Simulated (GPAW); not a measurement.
# S/Ir(110): work function by functional and basis, part 2 of 2

Wanted: work functions and dipole of S/Ir(110), with the cost of each level.

GPAW 26.7.0; GPAW, PAW setups; slab in vacuum, relaxation (the session's first sound run).

So far, upper work function (eV): step 2 (relaxation, PBE, GPAW) 5.18; step 5 (self-consistent run: xc = "revPBE") 5.09; step 6 (self-consistent run: xc = "LDA") 5.40; step 7 (self-consistent run: xc = "RPBE") 5.09; step 8 (OptPBE vdW: xc = "optPBE-vdW", GPAW, PAW setups, GPAW) 5.40.

### Step 9. Real-space grid: mode = "fd"

A real-space grid is a second complete basis, so it checks the plane-wave result.

The input, run.py:

```python
import json
import numpy as np
from ase import Atoms
from gpaw import GPAW

slab = Atoms(
    ['Ir', 'Ir', 'Ir', 'Ir', 'Ir', 'S'],
    positions=[
        [0.00000, 0.00000, 7.00000],
        [1.92000, 1.35765, 8.35765],
        [0.00000, 0.00000, 9.71529],
        [1.92000, 1.35765, 11.07400],
        [-0.00000, 0.00000, 12.45401],
        [1.92000, -0.00000, 13.86494]],
    cell=[[3.84, 0.0, 0.0], [0.0, 2.71529, 0.0], [0.0, 0.0, 21.15844]],
    pbc=[True, True, False])

slab.calc = GPAW(mode='fd', h=0.18, xc='PBE', kpts={'size': (8, 12, 1), 'gamma': True},
                 occupations={'name': 'fermi-dirac', 'width': 0.1}, nbands='160%',
                 convergence={'density': 1e-05}, maxiter=200,
                 poissonsolver={'dipolelayer': 'xy'},
                 symmetry={'tolerance': 1e-3}, txt='slab.txt')
result = {}
energy = slab.get_potential_energy()
fermi = slab.calc.get_fermi_level()
v = slab.calc.get_electrostatic_potential().mean((0, 1)) - fermi
n = slab.calc.get_pseudo_density().mean((0, 1))
L = slab.cell[2, 2]
z = np.arange(len(v)) * L / len(v)
low, high = slab.positions[:, 2].min(), slab.positions[:, 2].max()
below, above = np.interp([low - 4.8, high + 4.8], z, v)
slopes = [np.interp(x, z, np.gradient(v, z)) for x in (low - 4.8, high + 4.8)]
eps = np.array([[slab.calc.get_eigenvalues(k, s) for k in range(len(slab.calc.get_ibz_k_points()))]
                for s in range(slab.calc.get_number_of_spins())]) - fermi
top, bottom = eps[eps < 0].max(), eps[eps > 0].min()
dipole = slab.get_dipole_moment()[2]
print(f'energy {energy:.4f} eV, Fermi level {fermi:.4f} eV, dipole {dipole:.5f} e A')
print(f'potential 4.8 A off the faces, from the Fermi level: lower {below:.4f} eV, upper {above:.4f} eV')
print(f'slope of the potential there: lower {slopes[0]:.5f}, upper {slopes[1]:.5f} eV/A')
print(f'nearest levels on the mesh: {top:.4f} and {bottom:.4f} eV')
print('magnetic moment', round(slab.get_magnetic_moment(), 3))
result.update(energy=energy, fermi=fermi, dipole=dipole, below=below, above=above, slopes=slopes, edges=[top, bottom],
              z=z.tolist(), v=v.tolist(), n=n.tolist(), positions=slab.positions.tolist(),
              forces=slab.get_forces(apply_constraint=False).tolist(), moments=slab.get_magnetic_moments().tolist())
json.dump(result, open('result.json', 'w'))
```

On the command line:

```console
> OMP_NUM_THREADS=1 OPENBLAS_NUM_THREADS=1 python run.py
```

Elapsed: 26 min, on 1 thread of Arm Neoverse V2, shared host; peak memory 1.9 GiB.

Numbers from this step:

* dipole along the normal: -0.004357 e·Å
* levels nearest the Fermi level on the mesh: -0.002448, 0.01290 eV from the Fermi level
* upper work function: 5.175 eV
* lower work function: 5.099 eV

The electrostatic potential energy of an electron (without an applied field's), less the Fermi level, planar mean oscillates, so the rows of the table below give means over windows of 1.37 Å about each position, cut where the curve ends. Its maxima inside the range that stand out by 2 % of the span (Å: eV): 7.7: -10.2, 9.0: -10.8, 10.4: -10.7, 11.8: -10.2, 13.2: -6.43. Its minima: 7.0: -17.7, 8.4: -18.9, 9.8: -18.9, 11.0: -18.8, 12.4: -18.4, 13.9: -15.7.

Table of electrostatic potential energy of an electron (without an applied field's), less the Fermi level, planar mean by z; means over each step:

| z (Å) | electrostatic potential energy of an electron (without an applied field's), less the Fermi level, planar mean (eV) |
| --- | --- |
| 0.69 | 5.10 |
| 2.06 | 5.10 |
| 3.43 | 5.09 |
| 4.79 | 4.87 |
| 6.17 | -2.51 |
| 7.54 | -14.1 |
| 8.91 | -14.9 |
| 10.28 | -14.8 |
| 11.65 | -14.4 |
| 13.02 | -11.7 |
| 14.39 | -4.63 |
| 15.76 | 4.95 |
| 17.12 | 5.17 |
| 18.50 | 5.17 |
| 19.86 | 5.17 |

The upper face's work function is 5.175 eV, against 5.176 eV in the first plane-wave PBE run at this geometry.

### Step 10. Atomic orbitals: mode = "lcao"

Atom-centred orbitals end a few angstrom from the surface, which tests how much the density's tail matters.

run.py: that of step 9 with these lines changed.

```diff
@@ -17,4 +17,4 @@
 
-slab.calc = GPAW(mode='fd', h=0.18, xc='PBE', kpts={'size': (8, 12, 1), 'gamma': True},
-                 occupations={'name': 'fermi-dirac', 'width': 0.1}, nbands='160%',
+slab.calc = GPAW(mode='lcao', basis='dzp', h=0.18, xc='PBE', kpts={'size': (8, 12, 1), 'gamma': True},
+                 occupations={'name': 'fermi-dirac', 'width': 0.1}, nbands='120%',
                  convergence={'density': 1e-05}, maxiter=200,
```

Run time: 23 min. Hardware: 1 thread; peak memory 0.48 GiB.

This step gave:

| Item | Value |
| --- | --- |
| dipole along the normal | -0.002980 e·Å |
| levels nearest the Fermi level on the mesh | -0.003748, 0.009541 eV from the Fermi level |
| upper work function | 5.173 eV |
| lower work function | 5.122 eV |

The upper face's work function is 5.173 eV, against 5.176 eV in the first plane-wave PBE run at this geometry.

### Step 11. All levels side by side

Times are for 1 thread of Arm Neoverse V2, shared host. The series side by side:

| no. | run | upper work function (eV) | lower work function (eV) | time | memory (GiB) |
| --- | --- | --- | --- | --- | --- |
| 1 | pw | 5.176 | 5.099 | 4.5 min | 0.35 |
| 2 | vdW DF2 | 5.531 | 5.435 | 4.8 min | 0.48 |
| 3 | revPBE | 5.089 | 4.961 | 4.7 min | 0.35 |
| 4 | LDA | 5.400 | 5.451 | 4.5 min | 0.35 |
| 5 | RPBE | 5.094 | 4.944 | 4.5 min | 0.35 |
| 6 | optPBE vdW | 5.403 | 5.287 | 4.6 min | 0.48 |
| 7 | fd | 5.175 | 5.099 | 26 min | 1.9 |
| 8 | lcao | 5.173 | 5.122 | 23 min | 0.48 |

### Step 12. Side by side

Results and costs are gathered.

This step: comparison of work functions, dipole and cost (GPAW 26.7.0).

Ladder, by row:

| step | code | work function, upper (eV) | work function, lower (eV) | dipole (e Å) | wall time (s) | peak memory (GiB) | threads |
| --- | --- | --- | --- | --- | --- | --- | --- |
| pw | GPAW | 5.176 | 5.099 | -0.004413 | 270.9 | 0.35 | 1 |
| vdW-DF2 | GPAW | 5.531 | 5.435 | -0.005447 | 287.3 | 0.48 | 1 |
| revPBE | GPAW | 5.089 | 4.961 | -0.007289 | 281 | 0.35 | 1 |
| LDA | GPAW | 5.4 | 5.451 | 0.002984 | 268.4 | 0.35 | 1 |
| RPBE | GPAW | 5.094 | 4.944 | -0.008587 | 270.6 | 0.35 | 1 |
| optPBE-vdW | GPAW | 5.403 | 5.287 | -0.006578 | 276.1 | 0.48 | 1 |
| fd | GPAW | 5.175 | 5.099 | -0.004357 | 1585 | 1.95 | 1 |
| lcao | GPAW | 5.173 | 5.122 | -0.00298 | 1358 | 0.48 | 1 |

### Step 13. A changed run

One more run, with changed settings.

This step: GPAW, PAW setups; slab in vacuum (GPAW 26.7.0).

run.py: that of step 10 with these lines changed.

```diff
@@ -3,3 +3,3 @@
 from ase import Atoms
-from gpaw import GPAW
+from gpaw import GPAW, PW
 
@@ -17,5 +17,5 @@
 
-slab.calc = GPAW(mode='lcao', basis='dzp', h=0.18, xc='PBE', kpts={'size': (8, 12, 1), 'gamma': True},
-                 occupations={'name': 'fermi-dirac', 'width': 0.1}, nbands='120%',
-                 convergence={'density': 1e-05}, maxiter=200,
+slab.calc = GPAW(mode=PW(400), xc='PBE', kpts={'size': (8, 12, 1), 'gamma': True},
+                 occupations={'name': 'fermi-dirac', 'width': 0.1}, nbands='80%',
+                 convergence={'density': 1e-05}, maxiter=100,
                  poissonsolver={'dipolelayer': 'xy'},
```

Run time: 0.69 s. Hardware: 1 thread; peak memory 0.1 GiB.

The run ended with an error.

The program's message: “ValueError: Too few bands! Electrons: 81.0, bands: 80%”

The change that led to it: nbands = "80 % of the filled bands".

### Step 14. Results

| Item | Value |
| --- | --- |
| work function, upper and lower face | 5.176 and 5.099 eV |
| dipole along the normal | -0.00441 e Å |

With plane waves and PBE the work function is 5.18 eV on the upper face and 5.10 eV on the lower. The two faces differ by 0.078 eV, the step that the slab's dipole makes (e p/(ε0 A) gives 0.077 eV), so the dipole layer is needed. Over the sound runs of the table the upper face's work function spans 5.089 (revPBE) to 5.531 eV (vdW-DF2). The cell of 10.4 Å² holds one S, started on one chosen site; other sites and coverages weren't tried. The in-plane lattice was kept as typed, which isn't the functional's own and leaves some strain; spin-orbit coupling and temperature are left out.

[Logs are printed without paths, hosts, clocks, repeated set-up lines and the standing remarks that a program may print on its own settings, such as how far it seeks lower states.]

[Hosts, paths, dates, database ids (printed as entryN), source tags and the programs' standing remarks are cut or masked in the printed files.]
